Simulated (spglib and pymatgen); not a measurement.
Simulated powder pattern, Co Kα, λ = 1.79026 Å (kinematic, ideal powder, no thermal factors, no anomalous dispersion; the 14 strongest lines at most, above 1 %, up to 2θ = 90°):

```csv
2θ (°),I/Imax (%)
32.71,30
34.46,15
37.11,100
38.68,7.9
40.51,29
41.09,9.7
44.37,17
54.21,8.4
61.63,13
63.15,6.8
68.97,13
71.46,15
76.86,9.9
77.76,7.6
```

Problem. Pick the candidate that matches the pattern.
A. NdCd, Pm-3m (No. 221), a = b = c = 3.8446 Å, α = β = γ = 90.00°
B. Nd9Ga4, I4/m (No. 87), a = b = 12.0886 Å, c = 5.1709 Å, α = β = γ = 90.00°
C. NdMg, Pm-3m (No. 221), a = b = c = 3.8915 Å, α = β = γ = 90.00°
D. NdSb, Fm-3m (No. 225), a = b = c = 6.4068 Å, α = β = γ = 90.00°

Solution. B, Nd9Ga4, I4/m (No. 87), a = b = 12.0886 Å, c = 5.1709 Å, α = β = γ = 90.00°

Other candidates: NdCd, DFT-relaxed, Materials Project mp-1059; NdMg, DFT-relaxed, Materials Project mp-1327; NdSb, DFT-relaxed, Materials Project mp-1586.

The structure is the DFT-relaxed one (GGA, GGA+U or r2SCAN) of Materials Project entry mp-1209933. (spglib and pymatgen; tolerance 0.01 Å.)
